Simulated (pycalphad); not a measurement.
Effect of Sn content in Zn-Sn

CALPHAD calculation (pycalphad, COST 507 light-alloy database (1999)), 1 atm. These are 1990s assessments: newer ones move some temperatures and phases. Phase fractions are per mole of atoms.

| alloy | liquidus (K) | first solid | solidus (K) | phases at 300 K |
|---|---|---|---|---|
| Zn-30.15Sn (at.%) | 638 | HCP_ZN | 472 | HCP_ZN 0.70, BCT_A5 0.30 |
| Zn-40.2Sn (at.%) | 626 | HCP_ZN | 472 | HCP_ZN 0.60, BCT_A5 0.40 |
| Zn-60.3Sn (at.%) | 581 | HCP_ZN | 472 | BCT_A5 0.60, HCP_ZN 0.40 |
| Zn-80.4Sn (at.%) | 505 | HCP_ZN | 472 | BCT_A5 0.81, HCP_ZN 0.19 |

HCP_ZN is hcp (Zn); BCT_A5 is bct (Sn).
